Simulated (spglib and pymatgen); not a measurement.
# Ho2Ni12P7: one structure

```
Ho2Ni12P7
1.0
    8.95968     0.00000     0.00000
   -4.47984     7.75931     0.00000
    0.00000     0.00000     3.66122
Ho Ni P
2 12 7
Direct
  0.00000   0.00000   0.00000
  0.66667   0.33333   0.50000
  0.95250   0.23620   0.50000
  0.28370   0.04750   0.50000
  0.76380   0.71630   0.50000
  0.18140   0.39230   0.00000
  0.21090   0.81860   0.00000
  0.60770   0.78910   0.00000
  0.45440   0.88100   0.50000
  0.42660   0.54560   0.50000
  0.11900   0.57340   0.50000
  0.70530   0.10010   0.00000
  0.39480   0.29470   0.00000
  0.89990   0.60520   0.00000
  0.33333   0.66667   0.00000
  0.03840   0.77630   0.50000
  0.73790   0.96160   0.50000
  0.22370   0.26210   0.50000
  0.44520   0.07430   0.00000
  0.62910   0.55480   0.00000
  0.92570   0.37090   0.00000
```

Q: Give the reciprocal lattice vectors (with 2π) and the volume of the Brillouin zone.

A: rows in 1/Å:
```
0.7013  0.4049  0.0000
0.0000  0.8098  0.0000
0.0000  0.0000  1.7161
```

Zone volume 0.9745 Å⁻³.

Q: How many irreducible k-points remain of a Γ-centred 6×6×12 mesh, with time reversal?

A: 56 of 432.

Q: Which high-symmetry points and path would a band plot use?

A: Several could match; the one computed here: the path of Hinuma et al. (seekpath, lattice type hP2): Γ–M, M–K, K–Γ, Γ–A, A–L, L–H, H–A, L–M, H–K.

```json
[
 {"point": "Γ", "k1": "0.0000", "k2": "0.0000", "k3": "0.0000"},
 {"point": "M", "k1": "0.5000", "k2": "0.0000", "k3": "0.0000"},
 {"point": "K", "k1": "0.3333", "k2": "0.3333", "k3": "0.0000"},
 {"point": "A", "k1": "0.0000", "k2": "0.0000", "k3": "0.5000"},
 {"point": "L", "k1": "0.5000", "k2": "0.0000", "k3": "0.5000"},
 {"point": "H", "k1": "0.3333", "k2": "0.3333", "k3": "0.5000"}
]
```

The structure is the DFT-relaxed one (GGA, GGA+U or r2SCAN) of Materials Project entry mp-28412. (spglib and pymatgen; tolerance 0.01 Å.)
